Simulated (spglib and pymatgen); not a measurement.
Space group I4/mmm (No. 139); a = b = 3.538 Å, c = 8.926 Å, α = β = γ = 90.00°

```csv
atom,site,symmetry,x,y,z
Sc,2a,4/mmm,0.0000,0.0000,0.0000
Ag,4e,4mm,0.0000,0.0000,0.3334
```

The cell is strained by -2 % along [110]; perpendicular directions and fractional coordinates are kept.

### Question
Which space group has the crystal after this change?

### Answer
Orthorhombic, point group mmm (order 8, from 16), Pearson symbol oF12. (No energy is implied.) Sites in one of the equivalent settings:

Space group Fmmm (No. 69); a = 4.904 Å, b = 5.004 Å, c = 8.926 Å, α = β = γ = 90.00°

```tsv
atom	site	symmetry	x	y	z
Sc	4a	mmm	0.0000	0.0000	0.0000
Ag	8i	mm2	0.0000	0.0000	0.3334
```

Structure: Materials Project mp-1018128, relaxed with DFT. Worked out with spglib and pymatgen to 0.01 Å.
